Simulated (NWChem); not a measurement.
System meant: C3H8BN; SMILES C=CB(C)N

NWChem input:

```
start job
memory heap 200 mb stack 900 mb global 1100 mb
geometry units angstroms noautoz
  B     -0.039216    -0.478890     0.068042
  C      0.868150    -1.766091    -0.123559
  H      1.561029    -1.637617    -0.982816
  H      0.304032    -2.709084    -0.275810
  H      1.521079    -1.902397     0.766497
  C      0.619823     0.942458     0.255421
  C      0.087946     2.105470    -0.178655
  H      1.621232     0.997260     0.725556
  H      0.596742     3.078323    -0.062834
  H     -0.888080     2.136157    -0.697175
  N     -1.442855    -0.584934     0.074653
  H     -1.938770    -1.463423    -0.077245
  H     -2.059031     0.210527     0.247043
end
basis spherical
  * library def2-svp
end
dft
  xc pbe0
  iterations 4
  mulliken
end
task dft energy
```

End of the output:

```
    Atom       Charge   Shell Charges
 -----------   ------   -------------------------------------------------------
    1 B    5     5.16   1.96  0.51  0.22  1.51  0.69  0.26
    2 C    6     6.15   1.96  0.58  0.32  1.88  1.36  0.05
    3 H    1     0.95   0.62  0.26  0.07
    4 H    1     0.97   0.63  0.27  0.07
    5 H    1     0.95   0.62  0.26  0.07
    6 C    6     6.08   1.97  0.62  0.32  1.86  1.25  0.07
    7 C    6     6.04   1.97  0.61  0.32  1.81  1.26  0.07
    8 H    1     0.96   0.63  0.26  0.07
    9 H    1     0.97   0.63  0.27  0.07
   10 H    1     0.98   0.63  0.28  0.07
   11 N    7     6.97   1.97  0.68  0.39  2.22  1.68  0.03
   12 H    1     0.92   0.59  0.20  0.12
   13 H    1     0.92   0.59  0.20  0.12

 center of mass
 --------------
 x =  -0.02148496 y =   0.02117800 z =   0.01261657

 moments of inertia (a.u.)
 ------------------
         513.875249616120          -0.000000000000          -0.000000000000
          -0.000000000000         227.990060752775          -0.000000000000
          -0.000000000000          -0.000000000000         711.863117530194

     Multipole analysis of the density
     ---------------------------------

     L   x y z        total         alpha         beta         nuclear
     -   - - -        -----         -----         ----         -------
     0   0 0 0     -0.000000    -19.000000    -19.000000     38.000000

     1   1 0 0     -0.573355     -0.286677     -0.286677     -0.000000
     1   0 1 0     -0.077923     -0.038962     -0.038962      0.000000
     1   0 0 1      0.002021      0.001011      0.001011     -0.000000

     2   2 0 0    -20.321726    -78.153928    -78.153928    135.986130
     2   1 1 0      0.969943      2.644170      2.644170     -4.318396
     2   1 0 1      0.617831     -0.556356     -0.556356      1.730544
     2   0 2 0    -22.573963   -163.109332   -163.109332    303.644700
     2   0 1 1     -0.024117     -0.119942     -0.119942      0.215767
     2   0 0 2    -25.098060    -18.709963    -18.709963     12.321866

 ------------------------------------------------------------------------
 dft energy failed                                                                                  0
 ------------------------------------------------------------------------
 ------------------------------------------------------------------------
  current input line :
    26: task dft energy
 ------------------------------------------------------------------------
 ------------------------------------------------------------------------
 This type of error is most commonly associated with calculations not reaching convergence criteria
 ------------------------------------------------------------------------
 For more information see the NWChem manual at https://nwchemgit.github.io

0:dft energy failed:Received an Error in Communication
```

Q: What is wrong, and how is it mended?

A: Convergence was not reached. Cause: the SCF was allowed too few iterations. This input runs:
```
start job
memory heap 200 mb stack 900 mb global 1100 mb
geometry units angstroms noautoz
  B     -0.039216    -0.478890     0.068042
  C      0.868150    -1.766091    -0.123559
  H      1.561029    -1.637617    -0.982816
  H      0.304032    -2.709084    -0.275810
  H      1.521079    -1.902397     0.766497
  C      0.619823     0.942458     0.255421
  C      0.087946     2.105470    -0.178655
  H      1.621232     0.997260     0.725556
  H      0.596742     3.078323    -0.062834
  H     -0.888080     2.136157    -0.697175
  N     -1.442855    -0.584934     0.074653
  H     -1.938770    -1.463423    -0.077245
  H     -2.059031     0.210527     0.247043
end
basis spherical
  B library def2-svp
  C library def2-svp
  H library def2-svp
  N library def2-svp
end
dft
  xc pbe0
  iterations 150
  mulliken
end
task dft energy
```
It converges to -198.38115 Ha (PBE0/def2-SVP).
